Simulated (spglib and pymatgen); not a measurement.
## Re$_{3}$Ru in P6₃/mmc

Space group P6₃/mmc (No. 194); a = b = 5.5182 Å, c = 4.3966 Å, α = β = 90.00°, γ = 120.00°

```
atom  site  symmetry       x       y       z
----  ----  --------  ------  ------  ------
Re      6h       mm2  0.1644  0.3288  0.2500
Ru      2d      -6m2  0.6667  0.3333  0.2500
```

All Re atoms are moved by 0.15 Å along [110], the rest is kept.

Task: Give the symmetry of the changed crystal and its independent sites.

Result: Orthorhombic, point group mm2 (order 4, from 24), Pearson symbol oS16. Sites in one of the equivalent settings:

Space group Ama2 (No. 40); a = 4.397 Å, b = 9.558 Å, c = 5.518 Å, α = 90.00°, β = 90.00°, γ = 90.00°

```json
[
 {"atom": "Re", "site": "4b", "symmetry": "m..", "x": "0.7500", "y": "0.0822", "z": "0.2738"},
 {"atom": "Re", "site": "4b", "symmetry": "m..", "x": "0.2500", "y": "0.4178", "z": "0.2806"},
 {"atom": "Re", "site": "4b", "symmetry": "m..", "x": "0.2500", "y": "0.1644", "z": "0.0272"},
 {"atom": "Ru", "site": "4b", "symmetry": "m..", "x": "0.2500", "y": "0.1667", "z": "0.5000"}
]
```

Coordinates from mp-974625 of the Materials Project (computed, not measured). Analysis: spglib and pymatgen, 0.01 Å.
